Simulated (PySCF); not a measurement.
Gas-phase reaction: 2 GaI + 3 H2 ⇌ 2 GaH3 + I2

Method: PySCF energies plus ideal-gas RRHO corrections (1 bar). † marks an energy on the PBE0/def2-TZVP geometry and frequencies; other levels use their own. MP2 and CCSD(T) freeze the core. All species are closed-shell singlets. I: scalar-relativistic def2 core potential, no spin-orbit coupling. Ga: all electrons, no relativistic terms. GaH3: computed as isolated molecules; such fragments, hydroxides, amides, oligomers or adducts are transient or little studied in the gas. MP2 isn't extrapolated to the basis-set limit. CCSD(T) isn't extrapolated to the basis-set limit.

```tsv
level	ΔH°(298 K), kJ
CCSD(T)/def2-TZVPP†	?
M06-2X/def2-TZVP†	?
MP2/def2-TZVPP†	250
PBE0/def2-QZVP†	?
PBE0/def2-TZVP	247
LDA/def2-TZVP†	205
ωB97M-V/def2-TZVP†	?
ωB97X-V/def2-TZVP†	217
```

### Question
Complete the blanks.

### Answer

- CCSD(T)/def2-TZVPP†, ΔH°(298 K), kJ: 243
- M06-2X/def2-TZVP†, ΔH°(298 K), kJ: 296
- PBE0/def2-QZVP†, ΔH°(298 K), kJ: 239
- ωB97M-V/def2-TZVP†, ΔH°(298 K), kJ: 251
